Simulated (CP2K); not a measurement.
## Inner-shell spectrum of oxamide

Aim: the absorption lines of gas-phase oxamide (N K edge), atom by atom, and how they depend on functional, basis and the core-level correction.

Method: linear-response TDDFT with core-valence separation, all-electron GAPW, in CP2K 2026.2.

### 1. Starting point

Bond lengths: N1–C2 1.366 Å, C2–O3 1.221 Å, C2–C4 1.546 Å, C4–N5 1.366 Å, C4–O6 1.221 Å, N1–H7 1.014 Å, N1–H8 1.009 Å, N5–H9 1.014 Å, N5–H10 1.009 Å. Angles: N1–C2–O3 124.4°, N1–C2–C4 114.5°, O3–C2–C4 121.2°, C2–N1–H7 119.7°, C2–N1–H8 119.8°, H7–N1–H8 120.5°, C2–C4–N5 114.5°, C2–C4–O6 121.2°, N5–C4–O6 124.4°, C4–N5–H9 119.7°, C4–N5–H10 119.8°, H9–N5–H10 120.5°.

### 2. Relaxing the start structure

The start structure is a rough guess, built from the bonding pattern.

Input file run.inp:

```
&GLOBAL
  PROJECT mol
  RUN_TYPE GEO_OPT
  PRINT_LEVEL LOW
  PREFERRED_DIAG_LIBRARY SCALAPACK
&END GLOBAL
&MOTION
  &GEO_OPT
    OPTIMIZER BFGS
    MAX_ITER 60
    MAX_FORCE 6.0E-4
    MAX_DR 6.0E-3
    RMS_DR 3.0E-3
  &END GEO_OPT
&END MOTION
&FORCE_EVAL
  &DFT
    BASIS_SET_FILE_NAME BASIS_MOLOPT_UZH
    POTENTIAL_FILE_NAME POTENTIAL_UZH
    CHARGE 0
    &MGRID
      CUTOFF 320
      REL_CUTOFF 40
    &END MGRID
    &SCF
      EPS_SCF 1.0E-6
      MAX_SCF 60
    &END SCF
    &XC
      &XC_FUNCTIONAL PBE
      &END XC_FUNCTIONAL
    &END XC
  &END DFT
  &SUBSYS
    &CELL
      ABC 13 13 13
      PERIODIC XYZ
    &END CELL
    &TOPOLOGY
      &CENTER_COORDINATES
      &END CENTER_COORDINATES
    &END TOPOLOGY
    &COORD
      N     1.807000   -0.148600   -0.231200
      C     0.566300   -0.465700    0.245600
      O     0.334800   -1.399300    0.998200
      C    -0.566300    0.465700   -0.245600
      N    -1.807000    0.148600    0.231200
      O    -0.334800    1.399300   -0.998200
      H     1.918600    0.644000   -0.853900
      H     2.605400   -0.703800    0.038200
      H    -1.918600   -0.644000    0.853900
      H    -2.605400    0.703800   -0.038200
    &END COORD
    &KIND N
      BASIS_SET TZV2P-MOLOPT-PBE-GTH-q5
      POTENTIAL GTH-PBE-q5
    &END KIND
    &KIND C
      BASIS_SET TZV2P-MOLOPT-PBE-GTH-q4
      POTENTIAL GTH-PBE-q4
    &END KIND
    &KIND O
      BASIS_SET TZV2P-MOLOPT-PBE-GTH-q6
      POTENTIAL GTH-PBE-q6
    &END KIND
    &KIND H
      BASIS_SET TZV2P-MOLOPT-PBE-GTH-q1
      POTENTIAL GTH-PBE-q1
    &END KIND
  &END SUBSYS
&END FORCE_EVAL
```

Command:

```
$ OMP_NUM_THREADS=2 cp2k.psmp -i run.inp -o run.out
```

Numbers of over 12 decimals in the logs are rounded to 6 here.

Output:

```text
 [... set-up and first SCF ...]
    14 DIIS/Diag.  0.92E-06    1.2     0.00000069       -65.7345559988 -4.52E-12
  *** SCF run converged in    14 steps ***
  Electronic density on regular grids:        -34.0000000229       -0.0000000229
  Core density on regular grids:               33.9999999984       -0.0000000016
  Total charge density on r-space grids:       -0.0000000245
  Total charge density g-space grids:          -0.0000000245
  Overlap energy of the core charge distribution:               1.16026e-06
[...]
Total charge density on r-space grids:        0.0000001173
  Total charge density g-space grids:           0.0000001173
  Overlap energy of the core charge distribution:               9.17703e-07
  Self energy of the core charge distribution:               -165.067004
  Core Hamiltonian energy:                                     48.754528
  Hartree energy:                                              67.560185
  Exchange-correlation energy:                                -16.984910
  Total energy:                                               -65.737200
 ENERGY| Total FORCE_EVAL ( QS ) energy [hartree]            -65.737200
```

Wall time 4.8 min (2 threads of Arm Neoverse V2, shared host); peak memory 1.2 GiB.

The optimisation converged. Bond lengths (Å): N1–C2 1.353, C2–O3 1.238, C2–C4 1.555, C4–N5 1.353, C4–O6 1.238, N–H 1.012 to 1.017.

### 3. N K edge, PBEh(45%), aug-cc-pVDZ

One atom of each bonding pattern is excited: N1 (bonded to C and 2 H), counted 2 times.

Input file run.inp:

```
&GLOBAL
  PROJECT mol
  RUN_TYPE ENERGY
  PRINT_LEVEL LOW
  PREFERRED_DIAG_LIBRARY SCALAPACK
&END GLOBAL
&FORCE_EVAL
  &DFT
    BASIS_SET_FILE_NAME EMSL_BASIS_SETS
    POTENTIAL_FILE_NAME POTENTIAL
    AUTO_BASIS RI_XAS MEDIUM
    CHARGE 0
    &MGRID
      CUTOFF 300
      REL_CUTOFF 50
      NGRIDS 5
    &END MGRID
    &QS
      METHOD GAPW
    &END QS
    &POISSON
      PERIODIC NONE
      PSOLVER WAVELET
    &END POISSON
    &SCF
      SCF_GUESS ATOMIC
      EPS_SCF 1.0E-07
      MAX_SCF 60
    &END SCF
    &XC
      &XC_FUNCTIONAL
        &HYB_GGA_XC_PBEH
          _BETA 0.45
        &END HYB_GGA_XC_PBEH
      &END XC_FUNCTIONAL
      &HF
        FRACTION 0.45
        &MEMORY
          MAX_MEMORY 3600
        &END MEMORY
      &END HF
    &END XC
    &XAS_TDP
      &DONOR_STATES
        DEFINE_EXCITED BY_INDEX
        ATOM_LIST 1
        STATE_TYPES 1s
        N_SEARCH 6
        LOCALIZE
      &END DONOR_STATES
      TAMM_DANCOFF T
      N_EXCITED 30
      GRID N 150 200
      &KERNEL
        RI_REGION 3
        &XC_FUNCTIONAL
          &HYB_GGA_XC_PBEH
            _BETA 0.45
          &END HYB_GGA_XC_PBEH
        &END XC_FUNCTIONAL
        &EXACT_EXCHANGE
          FRACTION 0.45
        &END EXACT_EXCHANGE
      &END KERNEL
    &END XAS_TDP
    &LOCALIZE
    &END LOCALIZE
  &END DFT
  &SUBSYS
    &CELL
      ABC 14 14 14
      PERIODIC NONE
    &END CELL
    &TOPOLOGY
      &CENTER_COORDINATES
      &END CENTER_COORDINATES
    &END TOPOLOGY
    &COORD
      N     1.766634   -0.095813   -0.266569
      C     0.569600   -0.472420    0.238899
      O     0.361663   -1.435993    0.987120
      C    -0.569600    0.472420   -0.238899
      N    -1.766634    0.095813    0.266569
      O    -0.361663    1.435993   -0.987120
      H     1.790093    0.718300   -0.875050
      H     2.603399   -0.621454   -0.046046
      H    -1.790093   -0.718300    0.875050
      H    -2.603399    0.621454    0.046046
    &END COORD
    &KIND N
      BASIS_SET aug-cc-pVDZ
      POTENTIAL ALL
    &END KIND
    &KIND C
      BASIS_SET aug-cc-pVDZ
      POTENTIAL ALL
    &END KIND
    &KIND O
      BASIS_SET aug-cc-pVDZ
      POTENTIAL ALL
    &END KIND
    &KIND H
      BASIS_SET aug-cc-pVDZ
      POTENTIAL ALL
    &END KIND
  &END SUBSYS
&END FORCE_EVAL
```

Output:

```text
[banner, memory and clock lines left out]
 [... set-up lines ...]
 [... banner ...]
 TOTAL NUMBERS AND MAXIMUM NUMBERS
  Total number of            - Atomic kinds:                                   4
                             - Atoms:                                         10
                             - Shell sets:                                    68
                             - Shells:                                        74
                             - Primitive Cartesian functions:                130
                             - Cartesian basis functions:                    186
                             - Spherical basis functions:                    174
  Maximum angular momentum of the orbital basis functions:                     2
 SCF PARAMETERS         Density guess:                                    ATOMIC
                        max_scf:                                              60
                        max_scf_history:                                       0
                        max_diis:                                              4
                        eps_scf:                                        1.00E-07
                        eps_scf_history:                                0.00E+00
                        eps_diis:                                       1.00E-01
                        eps_eigval:                                     1.00E-05
                        level_shift [a.u.]:                             0.000000
                        Mixing method:                           DIRECT_P_MIXING
                        No outer SCF
 Extrapolation method: initial_guess
 Number of electrons:                                                         46
 Number of occupied orbitals:                                                 23
 Number of molecular orbitals:                                                23
 Number of orbital functions:                                                174
 Number of independent orbital functions:                                    174
 SCF WAVEFUNCTION OPTIMIZATION
  Step     Update method      Time    Convergence         Total energy    Change
     1 P_Mix/Diag. 0.40E+00   11.4     0.32564570      -339.7355580084 -3.40E+02
     2 P_Mix/Diag. 0.40E+00    2.9     0.20936281      -338.9698656482  7.66E-01
     3 P_Mix/Diag. 0.40E+00    2.9     0.11774305      -338.6297065052  3.40E-01
     4 P_Mix/Diag. 0.40E+00    2.8     0.07180855      -338.4715382099  1.58E-01
     5 DIIS/Diag.  0.53E-02    2.8     0.05236044      -338.3938013212  7.77E-02
     6 DIIS/Diag.  0.80E-02    2.8     0.01783394      -338.3025821908  9.12E-02
     7 DIIS/Diag.  0.21E-01    2.7     0.02988796      -338.3014043337  1.18E-03
     8 DIIS/Diag.  0.43E-03    2.7     0.00208428      -338.3028212043 -1.42E-03
     9 DIIS/Diag.  0.48E-03    2.8     0.00090042      -338.3028224273 -1.22E-06
    10 DIIS/Diag.  0.71E-04    2.8     0.00005000      -338.3028232146 -7.87E-07
    11 DIIS/Diag.  0.81E-04    2.8     0.00004748      -338.3028232275 -1.29E-08
    12 DIIS/Diag.  0.46E-04    2.7     0.00002519      -338.3028232309 -3.37E-09
    13 DIIS/Diag.  0.14E-04    2.7     0.00000813      -338.3028232323 -1.47E-09
    14 DIIS/Diag.  0.40E-05    2.6     0.00000216      -338.3028232326 -2.81E-10
    15 DIIS/Diag.  0.38E-05    2.6     0.00000134      -338.3028232326 -1.53E-11
    16 DIIS/Diag.  0.64E-06    2.7     0.00000017      -338.3028232326 -9.66E-12
    17 DIIS/Diag.  0.25E-06    2.8     0.00000015      -338.3028232326 -3.98E-13
    18 DIIS/Diag.  0.83E-07    2.8     0.00000005      -338.3028232326  5.68E-14
  *** SCF run converged in    18 steps ***
  Electronic density on regular grids:        -34.8252144798       11.1747855202
  Core density on regular grids:               46.0000000000       -0.0000000000
  Hard and soft densities (Lebedev):         -208.4843006950     -197.3095147126
  Total Rho_soft + Rho1_hard - Rho1_soft      -46.0000004622
  Total charge density (r-space):              -0.0000004622
  Total Rho_soft + Rho0_soft (g-space):        -0.0000005377
  Overlap energy of the core charge distribution:               3.18848e-06
  Self energy of the core charge distribution:               -305.286783
  Core Hamiltonian energy:                                    -40.480356
  Hartree energy:                                             101.019150
  Exchange-correlation energy:                                -10.334228
  Hartree-Fock Exchange energy:                               -18.637699
  GAPW| Exc from hard and soft atomic rho1:                   -13.984606
  GAPW| local Eh = 1 center integrals:                        -50.598304
  Total energy:                                              -338.302823
  !===========================================================================!
  !                              XAS TDP                                      !
  !    Starting TDDFPT driven X-rays absorption spectroscopy calculations     !
  !===========================================================================!
  # Create and initialize the XAS_TDP environment
 LOCALIZE| The spread relative to a set of orbitals is computed
 LOCALIZE| Orbitals to be localized: Those with index between          1 and        6
 LOCALIZE| Spread defined by the Berry phase operator
 LOCALIZE| Optimal unitary transformation generated by Jacobi algorithm
  XAS_TDP| Reference calculation: Restricted Closed-Shell Kohn-Sham
  XAS_TDP| Tamm-Dancoff Approximation (TDA): On
  XAS_TDP| Transition Dipole Representation: VELOCITY
  XAS_TDP| EPS_PGF_XAS: 1.0E-05 (= EPS_PGF_ORB)
  XAS_TDP| EPS_FILTER: 1.0E-10
  XAS_TDP| Radial Grid(s) Info: Kind,  na,  nr
                                   N, 150, 200
  XAS_TDP| RI Region's Radius:  3.00 Ang
  XAS_TDP| XC Kernel Functional(s) used for the kernel:
 [... set-up lines ...]
  XAS_TDP| Exact Exchange Kernel: Yes
  EXACT_EXCHANGE| Scale: 0.450
  EXACT_EXCHANGE| Potential : Coulomb
  EXACT_EXCHANGE| EPS_SCREENING: 1.0E-08
  XAS_TDP| Overlap matrix occupation:  1.00
  # Localizing core orbitals for better identification
    Spread Functional     sum_in -w_i ln(|z_in|^2)    sum_in w_i(1-|z_in|^2)
                          sum_in w_i(1-|z_in|^2)/n
    Initial Spread (Berry) :                54.4998552844       43.4385656771
                                             7.2397609462
    Localization by iterative Jacobi rotation
    Localization  for spin   1 converged in      2 iterations
    Spread Functional     sum_in -w_i ln(|z_in|^2)    sum_in w_i(1-|z_in|^2)
                          sum_in w_i(1-|z_in|^2)/n
    Total Spread (Berry) :                   0.4455734524        0.4452432990
                                             0.0742072165
  # Diagonalize localized MOs wrt the KS matrix in the subspace of each excited
    atom for better donor state identification.
  # Assign the relevant subset of the    6  lowest energy MOs to excited atoms
                    Associated    Associated        Distance to   MO spread (Ang^2)
  Spin  MO index    atom index     atom kind    MO center (Ang)   -w_i ln(|z_ij|^2)
     1         3             1             N          2.160E-05           1.986E-02
  # Integrating the xc kernel on the atomic grids ...
      Excited atom, natoms in RI_REGION:
                 1                    7
  # Computing the RI 3-center Coulomb integrals ...
  # Computing the RI 3-center Exchange integrals for batch    1(/   1) of 1 atoms of kind: N
  # Start of calculations for donor state of type 1s for atom   1 of kind N
    The following localized MO(s) have been associated with the donor state(s)
    based on the overlap with the components of a minimal STO basis:
                                             Spin   MO index     overlap(sum)
                                                1          3          0.99298
    The next best overlap for spin 1 is 0.00000 for MO with index    1
    Mulliken population analysis retricted to the associated MO(s) yields:
                                                  Spin  MO index     charge
                                                     1         3      0.993
    Calculations done:
    First singlet XAS excitation energy (eV):                396.953535
  !===========================================================================!
  !     End of TDDFPT driven X-rays absorption spectroscopy calculations      !
  !===========================================================================!
 ENERGY| Total FORCE_EVAL ( QS ) energy [hartree]           -338.302823
```

It took 64 s on 2 threads; peak memory 2 GiB; 1.8 min of CPU time.

174 basis functions. The leading line of an atom is its first one with 35 % of the strongest within 2.5 eV of its lowest line over the strength cut. The first lines with a strength over 0.0015, states within 0.01 eV together:

```csv
atom,energy (eV),states,"strength, one atom"
"N1 (bonded to C and 2 H), 2 alike",396.95,1,0.0184
,398.88,1,0.0085
,399.86,1,0.0233
,400.65,1,0.0015
,401.24,1,0.0084
,401.36,1,0.0032
,401.67,1,0.0024
```

On this uncorrected scale the thresholds (GW2X ionisation energy less its shift, from the run below) lie at N1 401.6 eV; lines above them are discretised continuum.

Broadened with Gaussians of full width 0.5 eV, alike atoms added (oscillator strength per eV; rows of zeros left out):

```csv
E (eV),sum
396.50,0.007
396.75,0.044
397.00,0.067
397.25,0.026
397.50,0.003
398.50,0.006
398.75,0.026
399.00,0.027
399.25,0.009
399.50,0.022
399.75,0.077
400.00,0.069
400.25,0.016
400.50,0.005
400.75,0.007
401.00,0.021
401.25,0.045
401.50,0.044
401.75,0.044
402.00,0.037
402.25,0.027
402.50,0.026
402.75,0.033
403.00,0.039
403.25,0.030
403.50,0.011
403.75,0.005
404.00,0.016
404.25,0.028
404.50,0.018
404.75,0.012
405.00,0.016
405.25,0.030
405.50,0.038
405.75,0.022
406.00,0.015
406.25,0.015
406.50,0.012
406.75,0.014
407.00,0.010
```

### 4. GW2X correction, N K edge

Changed: GW2X switched on. The orbitals of the earlier run with this functional and basis are copied in, so most of the SCF is skipped.

Changes to run.inp since step 3:

```diff
@@ -25,3 +25,3 @@
     &SCF
-      SCF_GUESS ATOMIC
+      SCF_GUESS RESTART
       EPS_SCF 1.0E-07
@@ -64,2 +64,4 @@
       &END KERNEL
+      &GW2X
+      &END GW2X
     &END XAS_TDP
```

Output:

```text
 [... SCF ...]
 Total energy:                                              -338.302823
 [...]
  # Start of calculations for donor state of type 1s for atom   1 of kind N
    The following localized MO(s) have been associated with the donor state(s)
    based on the overlap with the components of a minimal STO basis:
                                             Spin   MO index     overlap(sum)
                                                1          3          0.99298
    The next best overlap for spin 1 is 0.00000 for MO with index    1
    Mulliken population analysis retricted to the associated MO(s) yields:
                                                  Spin  MO index     charge
                                                     1         3      0.993
    - GW2X correction for donor MO with spin  1 and MO index    3:
                             iteration                convergence (eV)
                                     1                       14.246790
                                     2                        3.045729
                                     3                        0.052477
                                     4                        0.000014
      Final GW2X shift for this donor MO (eV):   5.422307
    Calculations done:
    First singlet XAS excitation energy (eV):                402.375841
    Ionization potentials for XPS (GW2X):                    407.023421
  !===========================================================================!
  !     End of TDDFPT driven X-rays absorption spectroscopy calculations      !
  !===========================================================================!
 ENERGY| Total FORCE_EVAL ( QS ) energy [hartree]           -336.763399
```

It took 19 s on 2 threads; peak memory 2 GiB; 31 s of CPU time.

The closing ENERGY line (-336.763 Ha) differs from the SCF total energy (-338.303 Ha); it is printed after the GW2X step and isn't used here.

Against PBEh(45%) in aug-cc-pVDZ, the leading line moves by +5.43 eV, to 402.38 eV.

```csv
atom,GW2X shift (eV),core ionisation energy (eV),leading line (eV),term value (eV)
N1,5.42,407.02,402.38,4.64
```

### 5. Another functional, N K edge

Changed: functional from PBEh(45%) to PBE0.

Changes to run.inp since step 3:

```diff
@@ -32,3 +32,2 @@
         &HYB_GGA_XC_PBEH
-          _BETA 0.45
         &END HYB_GGA_XC_PBEH
@@ -36,3 +35,3 @@
       &HF
-        FRACTION 0.45
+        FRACTION 0.25
         &MEMORY
@@ -57,3 +56,2 @@
           &HYB_GGA_XC_PBEH
-            _BETA 0.45
           &END HYB_GGA_XC_PBEH
@@ -61,3 +59,3 @@
         &EXACT_EXCHANGE
-          FRACTION 0.45
+          FRACTION 0.25
         &END EXACT_EXCHANGE
```

Output:

```text
 [... SCF ...]
 Total energy:                                              -338.298879
 [...]
  # Start of calculations for donor state of type 1s for atom   1 of kind N
    The following localized MO(s) have been associated with the donor state(s)
    based on the overlap with the components of a minimal STO basis:
                                             Spin   MO index     overlap(sum)
                                                1          3          0.99168
    The next best overlap for spin 1 is 0.00000 for MO with index    1
    Mulliken population analysis retricted to the associated MO(s) yields:
                                                  Spin  MO index     charge
                                                     1         3      0.991
    Calculations done:
    First singlet XAS excitation energy (eV):                389.453158
  !===========================================================================!
  !     End of TDDFPT driven X-rays absorption spectroscopy calculations      !
  !===========================================================================!
 ENERGY| Total FORCE_EVAL ( QS ) energy [hartree]           -338.298879
```

Run time: 60 s. Hardware: 2 threads; peak memory 2 GiB.

Against PBEh(45%) in aug-cc-pVDZ, the leading line moves by -7.50 eV, to 389.45 eV; the strength of N1's goes from 0.0184 to 0.0129.

(Continued in part 2 of 2.)

[Banner, clock and machine lines of the logs are left out without a mark of their own.]

[Logs are printed without paths, hosts, clocks, repeated set-up lines and the standing remarks that a program may print on its own settings, such as how far it seeks lower states.]

[Hosts, paths, dates, database ids (printed as entryN), source tags and the programs' standing remarks are cut or masked in the printed files.]
